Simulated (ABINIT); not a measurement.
Planning a run of ABINIT 10.8.3 on Cl (Cmce). The input:

```
acell 3*1.0 Angstrom
rprim 
  3.145000000000 -2.250000000000 0.000000000000
  3.145000000000 2.250000000000 0.000000000000
  0.000000000000 0.000000000000 8.210000000000
ntypat 1
znucl 17
natom 4
typat 1 1 1 1
xred 
  0.870000000000 0.130000000000 0.100000000000
  0.630000000000 0.370000000000 0.600000000000
  0.130000000000 0.870000000000 0.900000000000
  0.370000000000 0.630000000000 0.400000000000
pp_dirpath "pseudos"
pseudos "Cl.upf"
ecut 31
ngkpt 4 4 2
nshiftk 1
shiftk 0 0 0
kptopt 1
chksymbreak 0
istwfk *1
occopt 1
irdwfk 1
optdriver 3
nband 101
ecuteps 4.8
inclvkb 2
awtr 1
symchi 1
indata_prefix "in"
outdata_prefix "out"
tmpdata_prefix "tmp"
```

```sh
OMP_NUM_THREADS=1 mpirun -n 4 abinit run.abi > log
```

Estimate wall time and host memory on 4 MPI ranks of Arm Neoverse V2, shared host.

It took 1.8 min; on shared hardware allow 54 s to 3.6 min. Peak host memory was 2.3 GiB.

[Paths, hosts, dates, memory and timing lines, banners, echoed tables and standing remarks are left out of the program output.]

[Logs are printed without paths, hosts, clocks, repeated set-up lines and the standing remarks that a program may print on its own settings, such as how far it seeks lower states.]

[Runs of the session that timed out or met a known fault of the program may be left out.]

[Hosts, paths, dates, database ids (printed as entryN), source tags and the programs' standing remarks are cut or masked in the printed files.]

[G0W0 gaps are taken among the corrected bands and points alone; a level outside them can change the order at an edge.]

[Where the unnamed code stands beside ABINIT at settings called matched, ABINIT's density can come from a denser mesh and the files from another edition; pairs whose starting gaps differed by over 0.03 eV were left out, so agreement reads better than it is.]
